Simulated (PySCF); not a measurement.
Gas-phase reaction: Ge₂H₆ + 3 GeCl₂ → 3 GeH₂ + 2 GeCl₃

Method: PySCF energies plus ideal-gas RRHO corrections (1 bar). † marks an energy on the PBE0/def2-TZVP geometry and frequencies. MP2 freezes the core. Open shells (unrestricted): GeCl₃ (multiplicity 2); the rest are closed-shell singlets. Ge: all electrons, no relativistic terms. GeH₂, GeCl₃: computed as isolated molecules; such fragments, hydroxides, amides, oligomers or adducts are transient or little studied in the gas. MP2 isn't extrapolated to the basis-set limit.

LDA/def2-TZVP† gives ΔH°(298 K) = 682 kJ.

### Question
What do MP2/def2-TZVPP†, r2SCAN/def2-TZVP†, PBE/def2-TZVP† give?

### Answer
MP2/def2-TZVPP†: 632 kJ; r2SCAN/def2-TZVP†: 621 kJ; PBE/def2-TZVP†: 624 kJ. For scale, ΔH°(298 K) is 682 kJ at this level, 607 kJ at ωB97M-V/def2-TZVP†, and runs from 499 to 682 kJ over the 18 levels computed.
